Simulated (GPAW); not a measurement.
# Work function of 2H-HfI2 monolayer at several levels

How far do functional and basis move the work function of 2H-HfI2 monolayer? Where a layer proves gapped, the work function hangs on where the smearing puts the Fermi level, and the band edges take its place.

Main program and level: GPAW 26.7.0; GPAW, PAW setups; layer in a repeated cell with vacuum, relaxation of atoms and in-plane cell, in the first sound run; inputs show where later runs differ.

Most raw output is cut from this account.

## (1) Starting point

The cell holds 3 atoms: 2 I and 1 Hf. Cell: a = 4.049 Å, b = 4.049 Å, c = 21.988 Å, α = 90.0°, β = 90.0°, γ = 120.0°. Vacuum lies along c.

## (2) Relaxation

The atoms are relaxed first, since the surface dipole, and with it the work function, follows the positions of the outer layers.

run.py

```python
import json
import numpy as np
from ase import Atoms
from ase.filters import FrechetCellFilter
from ase.optimize import BFGS
from gpaw import GPAW, PW

slab = Atoms(
    ['I', 'Hf', 'I'],
    positions=[
        [-0.00000, 2.33775, 9.00000],
        [0.00000, 0.00000, 10.99379],
        [-0.00000, 2.33775, 12.98757]],
    cell=[[4.0491, 0.0, 0.0], [-2.02455, 3.50662, 0.0], [0.0, 0.0, 21.9876]],
    pbc=[True, True, True])

slab.calc = GPAW(mode=PW(600), xc='PBE', kpts={'size': (9, 9, 1), 'gamma': True},
                 occupations={'name': 'fermi-dirac', 'width': 0.05}, nbands='160%',
                 convergence={'density': 1e-05}, maxiter=200,
                 symmetry={'tolerance': 1e-3}, txt='slab.txt')
result = {}
# The in-plane cell is free; stress needs a cell that repeats along all three vectors
path = []
opt = BFGS(FrechetCellFilter(slab, mask=[1, 1, 0, 0, 0, 1]), maxstep=0.2)
opt.attach(lambda: path.append((slab.get_potential_energy(), slab.positions.tolist(), slab.get_forces().tolist())))
result['relaxed'] = bool(opt.run(fmax=0.02, steps=45))
result['path'] = path
result['cell'] = slab.cell.tolist()
print('in-plane lattice', slab.cell.cellpar().round(4)[[0, 1, 5]])
energy = slab.get_potential_energy()
fermi = slab.calc.get_fermi_level()
v = slab.calc.get_electrostatic_potential().mean((0, 1)) - fermi
n = slab.calc.get_pseudo_density().mean((0, 1))
L = slab.cell[2, 2]
z = np.arange(len(v)) * L / len(v)
low, high = slab.positions[:, 2].min(), slab.positions[:, 2].max()
below, above = np.interp([low - 6.8, high + 6.8], z, v)
slopes = [np.interp(x, z, np.gradient(v, z)) for x in (low - 6.8, high + 6.8)]
eps = np.array([[slab.calc.get_eigenvalues(k, s) for k in range(len(slab.calc.get_ibz_k_points()))]
                for s in range(slab.calc.get_number_of_spins())]) - fermi
top, bottom = eps[eps < 0].max(), eps[eps > 0].min()
dipole = slab.get_dipole_moment()[2]
print(f'energy {energy:.4f} eV, Fermi level {fermi:.4f} eV, dipole {dipole:.5f} e A')
print(f'potential 6.8 A off the faces, from the Fermi level: lower {below:.4f} eV, upper {above:.4f} eV')
print(f'slope of the potential there: lower {slopes[0]:.5f}, upper {slopes[1]:.5f} eV/A')
print(f'nearest levels on the mesh: {top:.4f} and {bottom:.4f} eV')
print('magnetic moment', round(slab.get_magnetic_moment(), 3))
result.update(energy=energy, fermi=fermi, dipole=dipole, below=below, above=above, slopes=slopes, edges=[top, bottom],
              z=z.tolist(), v=v.tolist(), n=n.tolist(), positions=slab.positions.tolist(),
              forces=slab.get_forces(apply_constraint=False).tolist(), moments=slab.get_magnetic_moments().tolist())
json.dump(result, open('result.json', 'w'))
```

Run with:

```console
OMP_NUM_THREADS=1 OPENBLAS_NUM_THREADS=1 python run.py
```

Run time: 12 min. Hardware: 1 thread of Intel Xeon Platinum 8175M at 2.50GHz (Skylake/Cascade Lake), shared host; peak memory 0.39 GiB.

Numbers from this step:

| Property | Result |
| --- | --- |
| dipole along the normal | -2.63e-4 e·Å |
| levels nearest the Fermi level on the mesh | -0.3647, 0.4404 eV from the Fermi level |

Electrostatic potential energy of an electron (without an applied field's), less the Fermi level, planar mean against z:

z (Å), electrostatic potential energy of an electron (without an applied field's), less the Fermi level, planar mean (eV) and a bar from the least value:
```
        0        2.9 ##############################
        1        2.9 ##############################
        2        2.9 ##############################
        3        2.9 ##############################
        4        2.9 ##############################
        5        2.9 ##############################
        6        2.8 ##############################
        7        2.7 ##############################
        8        0.0 ##########################
        9      -20.2 
       10       -4.5 ####################
       11      -16.6 #####
       12       -4.6 ####################
       13      -20.2 
       14        0.1 ##########################
       15        2.7 ##############################
       16        2.8 ##############################
       17        2.9 ##############################
       18        2.9 ##############################
       19        2.9 ##############################
       20        2.9 ##############################
       21        2.9 ##############################
```

The pseudo valence density, planar mean oscillates, so the rows of the table below give means over windows of 0.5 Å about each position, cut where the curve ends. Its maxima inside the range that stand out by 2 % of the span (Å: e/Å³): 8.62: 0.306, 9.50: 0.351, 10.91: 0.848, 12.49: 0.351, 13.37: 0.306. Its minima: 8.97: 0.160, 10.03: 0.271, 11.96: 0.271, 13.02: 0.160.

Table of pseudo valence density, planar mean by z; means over each step:

z (Å), pseudo valence density, planar mean (e/Å³) and a bar:
```
      5.0      0.000 
      5.5      0.000 
      6.0      0.000 
      6.5      0.002 
      7.0      0.008 
      7.5      0.035 #
      8.0      0.135 #####
      8.5      0.276 ##########
      9.0      0.201 ########
      9.5      0.316 ############
     10.0      0.292 ###########
     10.5      0.458 #################
     11.0      0.794 ##############################
     11.5      0.447 #################
     12.0      0.292 ###########
     12.5      0.313 ############
     13.0      0.203 ########
     13.5      0.274 ##########
     14.0      0.132 #####
     14.5      0.034 #
     15.0      0.008 
     15.5      0.002 
     16.0      0.000 
     16.5      0.000 
     17.0      0.000
```

The relaxation lowered the energy of the cell by 0.416 eV (energies extrapolated to zero smearing; the optimiser's log prints free energies). The largest force left on a free atom is 2.5e-4 eV/Å.

## (3) Plane waves, PBE

With the geometry fixed, the planar mean of the potential gives the vacuum level on each side.

This step: GPAW, PAW setups; slab in vacuum (GPAW 26.7.0).

The cell differs from the one that the last finished run ended in (c 21.988 → 21.900 Å).

run.py: that of step 2 with these lines changed.

```diff
@@ -3,4 +3,2 @@
 from ase import Atoms
-from ase.filters import FrechetCellFilter
-from ase.optimize import BFGS
 from gpaw import GPAW, PW
@@ -10,21 +8,14 @@
     positions=[
-        [-0.00000, 2.33775, 9.00000],
-        [0.00000, 0.00000, 10.99379],
-        [-0.00000, 2.33775, 12.98757]],
-    cell=[[4.0491, 0.0, 0.0], [-2.02455, 3.50662, 0.0], [0.0, 0.0, 21.9876]],
-    pbc=[True, True, True])
+        [0.00000, 2.17711, 9.00000],
+        [0.00000, -0.00000, 10.94996],
+        [0.00000, 2.17711, 12.89990]],
+    cell=[[3.77086, -0.0, 0.0], [-1.88543, 3.26565, 0.0], [0.0, 0.0, 21.8999]],
+    pbc=[True, True, False])
 
-slab.calc = GPAW(mode=PW(600), xc='PBE', kpts={'size': (9, 9, 1), 'gamma': True},
+slab.calc = GPAW(mode=PW(400), xc='PBE', kpts={'size': (9, 9, 1), 'gamma': True},
                  occupations={'name': 'fermi-dirac', 'width': 0.05}, nbands='160%',
                  convergence={'density': 1e-05}, maxiter=200,
+                 poissonsolver={'dipolelayer': 'xy'},
                  symmetry={'tolerance': 1e-3}, txt='slab.txt')
 result = {}
-# The in-plane cell is free; stress needs a cell that repeats along all three vectors
-path = []
-opt = BFGS(FrechetCellFilter(slab, mask=[1, 1, 0, 0, 0, 1]), maxstep=0.2)
-opt.attach(lambda: path.append((slab.get_potential_energy(), slab.positions.tolist(), slab.get_forces().tolist())))
-result['relaxed'] = bool(opt.run(fmax=0.02, steps=45))
-result['path'] = path
-result['cell'] = slab.cell.tolist()
-print('in-plane lattice', slab.cell.cellpar().round(4)[[0, 1, 5]])
 energy = slab.get_potential_energy()
```

Wall time 46 s (1 thread); peak memory 0.21 GiB.

This step gave:

- dipole along the normal: 1.79e-4 e·Å
- levels nearest the Fermi level on the mesh: -0.3649, 0.4406 eV from the Fermi level
- upper work function: 2.855 eV
- lower work function: 2.856 eV
- upper ionisation energy: 3.220 eV

The electrostatic potential energy of an electron (without an applied field's), less the Fermi level, planar mean by z:

```tsv
z (Å)	electrostatic potential energy of an electron (without an applied field's), less the Fermi level, planar mean (eV)
0	2.86
1	2.86
2	2.86
3	2.86
4	2.86
5	2.85
6	2.84
7	2.67
8	-0.439
9	-20.3
10	-4.52
11	-16.4
12	-4.65
13	-19.6
14	0.384
15	2.72
16	2.85
17	2.85
18	2.85
19	2.86
20	2.86
21	2.86
```

The pseudo valence density, planar mean oscillates, so the rows of the table below give means over windows of 1.15 Å about each position, cut where the curve ends. Its maxima inside the range that stand out by 2 % of the span (Å: e/Å³): 8.6: 0.309, 9.6: 0.351, 11.1: 0.838, 12.3: 0.351, 13.3: 0.309. Its minima: 9.0: 0.153, 10.0: 0.269, 11.9: 0.269, 12.9: 0.153.

Table of pseudo valence density, planar mean by z; means over each step:

z (Å), pseudo valence density, planar mean (e/Å³) and a bar:
```
     5.17      0.000 
     6.33      0.002 
     7.47      0.052 ##
     8.62      0.230 ###########
     9.77      0.308 ###############
    10.92      0.635 ##############################
    12.07      0.311 ###############
    13.22      0.236 ###########
    14.37      0.059 ###
    15.52      0.002 
    16.67      0.000 
    17.82      0.000
```

The layer is gapped, so the Fermi level lies somewhere inside the gap, set by smearing and numerics, and these work functions are no property of the material; the band edges below the vacuum level are. The potential is flat to 4.3e-5 eV/Å where it is read, so the vacuum is wide enough.

## (4) Self-consistent run: xc = "revPBE"

The same geometry under revPBE, to see how far the functional moves the levels against the vacuum.

run.py: that of step 3 with these lines changed.

```diff
@@ -14,3 +14,3 @@
 
-slab.calc = GPAW(mode=PW(400), xc='PBE', kpts={'size': (9, 9, 1), 'gamma': True},
+slab.calc = GPAW(mode=PW(400), xc='revPBE', kpts={'size': (9, 9, 1), 'gamma': True},
                  occupations={'name': 'fermi-dirac', 'width': 0.05}, nbands='160%',
```

Run time: 45 s. Hardware: 1 thread; peak memory 0.21 GiB.

Numbers from this step:

* dipole along the normal: 1.78e-4 e·Å
* levels nearest the Fermi level on the mesh: -0.3726, 0.4479 eV from the Fermi level
* upper work function: 2.746 eV
* lower work function: 2.747 eV
* upper ionisation energy: 3.119 eV

The electrostatic potential energy of an electron (without an applied field's), less the Fermi level, planar mean by z:

```tsv
z (Å)	electrostatic potential energy of an electron (without an applied field's), less the Fermi level, planar mean (eV)
0.0	2.75
0.5	2.75
1.0	2.75
1.5	2.75
2.0	2.75
2.5	2.75
3.0	2.75
3.5	2.75
4.0	2.75
4.5	2.75
5.0	2.75
5.5	2.74
6.0	2.73
6.5	2.70
7.0	2.56
7.5	1.99
8.0	-0.525
8.5	-9.57
9.0	-20.4
9.5	-10.5
10.0	-4.60
10.5	-10.5
11.0	-16.5
11.5	-8.59
12.0	-4.73
12.5	-13.1
13.0	-19.7
13.5	-6.97
14.0	0.296
14.5	2.18
15.0	2.61
15.5	2.71
16.0	2.74
16.5	2.74
17.0	2.75
17.5	2.75
18.0	2.75
18.5	2.75
19.0	2.75
19.5	2.75
20.0	2.75
20.5	2.75
21.0	2.75
21.5	2.75
```

The pseudo valence density, planar mean oscillates, so the rows of the table below give means over windows of 1.15 Å about each position, cut where the curve ends. Its maxima inside the range that stand out by 2 % of the span (Å: e/Å³): 8.6: 0.309, 9.6: 0.351, 11.1: 0.838, 12.3: 0.351, 13.3: 0.309. Its minima: 9.0: 0.154, 10.0: 0.269, 11.9: 0.269, 12.9: 0.154.

The pseudo valence density, planar mean by z; means over each step:

```tsv
z (Å)	pseudo valence density, planar mean (e/Å³)
5.17	8.1e-5
6.33	0.00183
7.47	0.0522
8.62	0.231
9.77	0.308
10.92	0.636
12.07	0.311
13.22	0.236
14.37	0.0585
15.52	0.00217
16.67	9.0e-5
17.82	5.5e-6
```

Force by atom:

```tsv
atom	x (eV/Å)	y (eV/Å)	z (eV/Å)	size
I1	0.000	0.000	-0.147	0.147
Hf2	0.000	0.000	0.000	0.000
I3	0.000	0.000	0.147	0.147
```

The highest filled level lies 0.373 eV under the Fermi level, so the ionisation energy from the upper face is 2.746 + 0.373 = 3.119 eV, against 3.220 eV in the base run.

## (5) Self-consistent run: xc = "RPBE"

The same geometry under RPBE, to see how far the functional moves the levels against the vacuum.

run.py: that of step 4 with these lines changed.

```diff
@@ -14,3 +14,3 @@
 
-slab.calc = GPAW(mode=PW(400), xc='revPBE', kpts={'size': (9, 9, 1), 'gamma': True},
+slab.calc = GPAW(mode=PW(400), xc='RPBE', kpts={'size': (9, 9, 1), 'gamma': True},
                  occupations={'name': 'fermi-dirac', 'width': 0.05}, nbands='160%',
```

Elapsed: 48 s, on 1 thread; peak memory 0.21 GiB.

This step gave:

```yaml
levels_nearest_the_fermi_level_on_the_mesh: -0.3697, 0.4447 eV from the Fermi level
upper_work_function: 2.754 eV
lower_work_function: 2.755 eV
upper_ionisation_energy: 3.124 eV
```

Electrostatic potential energy of an electron (without an applied field's), less the Fermi level, planar mean against z:

z (Å), electrostatic potential energy of an electron (without an applied field's), less the Fermi level, planar mean (eV) and a bar from the least value:
```
      0.0        2.8 ##############################
      0.5        2.8 ##############################
      1.0        2.8 ##############################
      1.5        2.8 ##############################
      2.0        2.8 ##############################
      2.5        2.8 ##############################
      3.0        2.8 ##############################
      3.5        2.8 ##############################
      4.0        2.8 ##############################
      4.5        2.8 ##############################
      5.0        2.8 ##############################
      5.5        2.8 ##############################
      6.0        2.7 ##############################
      6.5        2.7 ##############################
      7.0        2.6 ##############################
      7.5        2.0 #############################
      8.0       -0.5 ##########################
      8.5       -9.6 ##############
      9.0      -20.4 
      9.5      -10.5 #############
     10.0       -4.6 ####################
     10.5      -10.5 #############
     11.0      -16.5 #####
     11.5       -8.6 ###############
     12.0       -4.8 ####################
     12.5      -13.1 #########
     13.0      -19.7 #
     13.5       -7.0 #################
     14.0        0.3 ###########################
     14.5        2.2 #############################
     15.0        2.6 ##############################
     15.5        2.7 ##############################
     16.0        2.7 ##############################
     16.5        2.8 ##############################
     17.0        2.8 ##############################
     17.5        2.8 ##############################
     18.0        2.8 ##############################
     18.5        2.8 ##############################
     19.0        2.8 ##############################
     19.5        2.8 ##############################
     20.0        2.8 ##############################
     20.5        2.8 ##############################
     21.0        2.8 ##############################
     21.5        2.8 ##############################
```

The highest filled level lies 0.370 eV under the Fermi level, so the ionisation energy from the upper face is 2.754 + 0.370 = 3.124 eV, against 3.220 eV in the base run.

## (6) OptPBE vdW: xc = "optPBE-vdW"

The same geometry under optPBE-vdW, to see how far the functional moves the levels against the vacuum (the van der Waals functionals take revPBE setups).

run.py: that of step 5 with these lines changed.

```diff
@@ -14,3 +14,3 @@
 
-slab.calc = GPAW(mode=PW(400), xc='RPBE', kpts={'size': (9, 9, 1), 'gamma': True},
+slab.calc = GPAW(mode=PW(400), xc='optPBE-vdW', kpts={'size': (9, 9, 1), 'gamma': True},
                  occupations={'name': 'fermi-dirac', 'width': 0.05}, nbands='160%',
```

The job ended after 69 s (1 thread; peak memory 0.38 GiB).

This step gave:

```
levels nearest the Fermi level on the mesh : -0.3556, 0.4301 eV from the Fermi level
upper work function                        : 3.128 eV
lower work function                        : 3.129 eV
upper ionisation energy                    : 3.483 eV
```

Table of electrostatic potential energy of an electron (without an applied field's), less the Fermi level, planar mean by z:

```tsv
z (Å)	electrostatic potential energy of an electron (without an applied field's), less the Fermi level, planar mean (eV)
0	3.13
1	3.13
2	3.13
3	3.13
4	3.13
5	3.13
6	3.11
7	2.91
8	-0.299
9	-20.3
10	-4.51
11	-16.4
12	-4.63
13	-19.6
14	0.535
15	2.96
16	3.11
17	3.13
18	3.13
19	3.13
20	3.13
21	3.13
```

The highest filled level lies 0.356 eV under the Fermi level, so the ionisation energy from the upper face is 3.128 + 0.356 = 3.483 eV, against 3.220 eV in the base run.

## (7) Self-consistent run: xc = "vdW-DF2"

The same geometry under vdW-DF2, to see how far the functional moves the levels against the vacuum (the van der Waals functionals take revPBE setups).

run.py: that of step 6 with these lines changed.

```diff
@@ -14,3 +14,3 @@
 
-slab.calc = GPAW(mode=PW(400), xc='optPBE-vdW', kpts={'size': (9, 9, 1), 'gamma': True},
+slab.calc = GPAW(mode=PW(400), xc='vdW-DF2', kpts={'size': (9, 9, 1), 'gamma': True},
                  occupations={'name': 'fermi-dirac', 'width': 0.05}, nbands='160%',
```

It took 71 s on 1 thread; peak memory 0.38 GiB.

This step gave:

* levels nearest the Fermi level on the mesh: -0.3351, 0.3526 eV from the Fermi level
* upper work function: 3.311 eV
* lower work function: 3.312 eV
* upper ionisation energy: 3.646 eV

The highest filled level lies 0.335 eV under the Fermi level, so the ionisation energy from the upper face is 3.311 + 0.335 = 3.646 eV, against 3.220 eV in the base run.

## (8) Self-consistent run: xc = "LDA"

The same geometry under LDA, to see how far the functional moves the levels against the vacuum.

run.py: that of step 7 with these lines changed.

```diff
@@ -14,3 +14,3 @@
 
-slab.calc = GPAW(mode=PW(400), xc='vdW-DF2', kpts={'size': (9, 9, 1), 'gamma': True},
+slab.calc = GPAW(mode=PW(400), xc='LDA', kpts={'size': (9, 9, 1), 'gamma': True},
                  occupations={'name': 'fermi-dirac', 'width': 0.05}, nbands='160%',
```

Elapsed: 41 s, on 1 thread; peak memory 0.2 GiB.

Numbers from this step:

- dipole along the normal: 1.82e-4 e·Å
- levels nearest the Fermi level on the mesh: -0.3458, 0.4218 eV from the Fermi level
- upper work function: 3.124 eV
- lower work function: 3.125 eV
- upper ionisation energy: 3.470 eV

Table of electrostatic potential energy of an electron (without an applied field's), less the Fermi level, planar mean by z:

z (Å), electrostatic potential energy of an electron (without an applied field's), less the Fermi level, planar mean (eV) and a bar from the least value:
```
        0        3.1 ##############################
        1        3.1 ##############################
        2        3.1 ##############################
        3        3.1 ##############################
        4        3.1 ##############################
        5        3.1 ##############################
        6        3.1 ##############################
        7        2.9 ##############################
        8       -0.2 ##########################
        9      -20.0 
       10       -4.2 #####################
       11      -16.1 #####
       12       -4.3 ####################
       13      -19.3 #
       14        0.7 ###########################
       15        3.0 ##############################
       16        3.1 ##############################
       17        3.1 ##############################
       18        3.1 ##############################
       19        3.1 ##############################
       20        3.1 ##############################
       21        3.1 ##############################
```

The highest filled level lies 0.346 eV under the Fermi level, so the ionisation energy from the upper face is 3.124 + 0.346 = 3.470 eV, against 3.220 eV in the base run.

[end of part 1 of 2]

[Logs are printed without paths, hosts, clocks, repeated set-up lines and the standing remarks that a program may print on its own settings, such as how far it seeks lower states.]

[Hosts, paths, dates, database ids (printed as entryN), source tags and the programs' standing remarks are cut or masked in the printed files.]
